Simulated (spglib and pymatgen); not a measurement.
**Dy₂FeSi₂: a form to analyse**

An unreduced description of a crystal follows.

```yaml
crystal:
  lattice:
    - [5.25030, -2.06961, 0.00000]
    - [10.13123, 2.06961, -8.70797]
    - [10.50060, 0.00000, 0.00000]
  atoms:
    - { symbol: Dy, position: [0.38070, 0.19532, 0.23911] }
    - { symbol: Dy, position: [0.16154, 0.97616, 0.27067] }
    - { symbol: Dy, position: [0.81856, 0.63318, 0.61195] }
    - { symbol: Dy, position: [0.59940, 0.41402, 0.64351] }
    - { symbol: Fe, position: [0.11314, 0.92776, 0.04620] }
    - { symbol: Fe, position: [0.86696, 0.68158, 0.83642] }
    - { symbol: Si, position: [0.05436, 0.86898, 0.72180] }
    - { symbol: Si, position: [0.61609, 0.43071, 0.31607] }
    - { symbol: Si, position: [0.36401, 0.17863, 0.56655] }
    - { symbol: Si, position: [0.92574, 0.74036, 0.16082] }
```

Reduce this cell to its standard setting and name the space group.

Monoclinic, point group 2/m, Pearson symbol mS20; the primitive cell holds 10 atoms. Sites, in one of the equivalent choices of origin:

Space group C2/m (No. 12); a = 10.501 Å, b = 4.139 Å, c = 9.983 Å, α = γ = 90.00°, β = 119.27°

```csv
atom,site,symmetry,x,y,z
Dy,4i,m,0.0009,0.0000,0.3285
Dy,4i,m,0.1885,0.0000,0.1094
Fe,4i,m,0.2720,0.0000,0.6231
Si,4i,m,0.3448,0.0000,0.4357
Si,4i,m,0.4992,0.0000,0.1260
```

Structure: Materials Project mp-1206589, relaxed with DFT. (spglib and pymatgen; tolerance 0.01 Å.)
